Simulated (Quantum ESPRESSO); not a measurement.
# Worked example: self-consistent single point of SrAl₂ (P1, 6 atoms in the cell) in Quantum ESPRESSO

Level of theory: LDA (PW92), PseudoDojo standard norm-conserving (LDA) pseudopotentials (plane waves; Quantum ESPRESSO).

Input:

```fortran
&CONTROL
 calculation = 'scf'
 prefix = 'sral2'
 outdir = './work'
 pseudo_dir = './'
 tprnfor = .true.
 tstress = .true.
/
&SYSTEM
 ibrav = 0
 nat = 6
 ntyp = 2
 ecutwfc = 70
 occupations = 'smearing'
 smearing = 'gaussian'
 degauss = 0.0073499
/
&ELECTRONS
 conv_thr = 1e-10
 mixing_beta = 0.7
/
ATOMIC_SPECIES
Sr    87.6200  Sr.upf
Al    26.9815  Al.upf
ATOMIC_POSITIONS {crystal}
Sr   -0.0054150000   -0.0106180000    0.0087060000
Sr    0.2582390000    0.2576780000    0.2456460000
Al    0.6235120000    0.6175220000    0.6289760000
Al    0.1219020000    0.6236990000    0.6345290000
Al    0.6245030000    0.6320670000    0.1101040000
Al    0.6272590000    0.1296510000    0.6220390000
K_POINTS {automatic}
4 4 4  0 0 0
CELL_PARAMETERS {angstrom}
   0.0000000000     4.1287450000     4.1287450000
   4.1287450000     0.0000000000     4.1287450000
   4.1287450000     4.1287450000     0.0000000000
```

Log, with long lists cut:

```
     G-vector sticks info
     --------------------
     sticks:   dense  smooth     PW     G-vecs:    dense   smooth      PW
     Sum        2347    2347    649                75089    75089   10969

     bravais-lattice index     =            0
     lattice parameter (alat)  =      11.0340  a.u.
     unit-cell volume          =     949.9063 (a.u.)^3
     number of atoms/cell      =            6
     number of atomic types    =            2
     number of electrons       =        32.00
     number of Kohn-Sham states=           20
     kinetic-energy cutoff     =      70.0000  Ry
     charge density cutoff     =     280.0000  Ry
     scf convergence threshold =      1.0E-10
     mixing beta               =       0.7000
     number of iterations used =            8  plain     mixing
     Exchange-correlation= SLA  PW   NOGX NOGC
                           (   1   4   0   0   0   0   0)

     crystal axes: (cart. coord. in units of alat)
               a(1) = (   0.000000   0.707107   0.707107 )
               a(2) = (   0.707107   0.000000   0.707107 )
               a(3) = (   0.707107   0.707107   0.000000 )

     reciprocal axes: (cart. coord. in units 2 pi/alat)
               b(1) = ( -0.707107  0.707107  0.707107 )
               b(2) = (  0.707107 -0.707107  0.707107 )
               b(3) = (  0.707107  0.707107 -0.707107 )

     ./Sr.upf
     Pseudo is Norm-conserving + core correction, Zval = 10.0
     Using radial grid of 1812 points,  6 beta functions with:

     ./Al.upf
     Pseudo is Norm-conserving + core correction, Zval =  3.0
     Using radial grid of 1854 points,  6 beta functions with:

     atomic species   valence    mass     pseudopotential
     Sr               10.00    87.62000     Sr( 1.00)
     Al                3.00    26.98150     Al( 1.00)

     No symmetry found

   Cartesian axes

     site n.     atom                  positions (alat units)
         1        Sr     tau(   1) = (  -0.0013520   0.0023271  -0.0113370  )
         2        Sr     tau(   2) = (   0.3559038   0.3563005   0.3648084  )
         3        Al     tau(   3) = (   0.8814072   0.8856428   0.8775436  )
         4        Al     tau(   4) = (   0.8897016   0.5348775   0.5272195  )
         5        Al     tau(   5) = (   0.5247941   0.5194456   0.8885292  )
         6        Al     tau(   6) = (   0.5315251   0.8833871   0.5352162  )

     number of k points=    36  Gaussian smearing, width (Ry)=  0.0073
                       cart. coord. in units 2pi/alat
        k(    1) = (   0.0000000   0.0000000   0.0000000), wk =   0.0312500
        k(    2) = (   0.1767767   0.1767767  -0.1767767), wk =   0.0625000
        k(    3) = (  -0.3535534  -0.3535534   0.3535534), wk =   0.0312500
   [... 33 lines left out ...]

     Dense  grid:    75089 G-vectors     FFT dimensions: (  60,  60,  60)

     Initial potential from superposition of free atoms

     starting charge      31.9770, renormalised to      32.0000

     Self-consistent Calculation

     iteration #  1     ecut=    70.00 Ry     beta= 0.70
     Davidson diagonalization with overlap
     ethr =  1.00E-02,  avg # of iterations =  4.8

     Threshold (ethr) on eigenvalues was too large:
     Diagonalizing with lowered threshold

     Davidson diagonalization with overlap
     ethr =  1.77E-04,  avg # of iterations = 10.1

     total energy              =    -156.11116895 Ry
     estimated scf accuracy    <       0.03727774 Ry

     iteration #  2     ecut=    70.00 Ry     beta= 0.70
     Davidson diagonalization with overlap
     ethr =  1.16E-04,  avg # of iterations =  4.7

     total energy              =    -156.11513566 Ry
     estimated scf accuracy    <       0.01035167 Ry

     iteration #  3     ecut=    70.00 Ry     beta= 0.70
     Davidson diagonalization with overlap
     c_bands:  2 eigenvalues not converged
     ethr =  3.23E-05,  avg # of iterations =  4.1

     total energy              =    -156.11769913 Ry
     estimated scf accuracy    <       0.00089652 Ry

   [... 6 blocks of this kind left out ...]

     iteration # 10     ecut=    70.00 Ry     beta= 0.70
     Davidson diagonalization with overlap
     ethr =  3.17E-11,  avg # of iterations =  2.0

     total energy              =    -156.11783982 Ry
     estimated scf accuracy    <          2.6E-09 Ry

     iteration # 11     ecut=    70.00 Ry     beta= 0.70
     Davidson diagonalization with overlap
     ethr =  8.22E-12,  avg # of iterations =  2.8

     End of self-consistent calculation

          k = 0.0000 0.0000 0.0000 (  9377 PWs)   bands (ev):

   -27.7632 -27.6648 -10.0663  -9.9927  -9.9315  -9.7410  -9.7117  -9.6742
    -0.9161   4.1622   4.7949   4.8359   4.8741   5.5957   5.6424   5.6728
     6.0923   6.1044   8.5321  10.6050

          k = 0.1768 0.1768-0.1768 (  9405 PWs)   bands (ev):

   -27.7546 -27.6734 -10.0848 -10.0035  -9.9622  -9.7266  -9.6999  -9.6555
    -0.5043   2.6085   4.2863   4.2996   4.7825   5.9508   5.9695   6.9842
     7.0641   7.1753   9.3639   9.8524

   [... 34 blocks of this kind left out ...]

     the Fermi energy is     7.0943 ev

!    total energy              =    -156.11783982 Ry
     estimated scf accuracy    <          8.2E-11 Ry
     smearing contrib. (-TS)   =      -0.00171531 Ry
     internal energy E=F+TS    =    -156.11612451 Ry

     The total energy is F=E-TS. E is the sum of the following terms:
     one-electron contribution =     -30.96890809 Ry
     hartree contribution      =      26.22853813 Ry
     xc contribution           =     -42.12808887 Ry
     ewald contribution        =    -109.24766568 Ry

     convergence has been achieved in  11 iterations

     Forces acting on atoms (cartesian axes, Ry/au):

     atom    1 type  1   force =     0.00189493   -0.00188108    0.01179996
     atom    2 type  1   force =    -0.00211843   -0.00182761   -0.01277860
     atom    3 type  2   force =     0.00050035   -0.00203805    0.00202822
     atom    4 type  2   force =    -0.00471971   -0.00193851    0.00338855
     atom    5 type  2   force =     0.00324219    0.00785514   -0.00347672
     atom    6 type  2   force =     0.00120067   -0.00016990   -0.00096141

     Total force =     0.021218     Total SCF correction =     0.000008

          total   stress  (Ry/bohr**3)                   (kbar)     P=      -27.94
  -0.00018977   0.00001549   0.00000158          -27.92        2.28        0.23
   0.00001549  -0.00019409   0.00000361            2.28      -28.55        0.53
   0.00000158   0.00000361  -0.00018590            0.23        0.53      -27.35

   JOB DONE.
```

The run converged in 11 iterations.

The starting cell comes from a database of computed structures (which also holds hypothetical and non-ambient phases and stackings), without a prior relaxation at this level. Its atoms were displaced at random from the sites of space group no. 227.

Cost on one core of a shared machine: roughly 3 min.
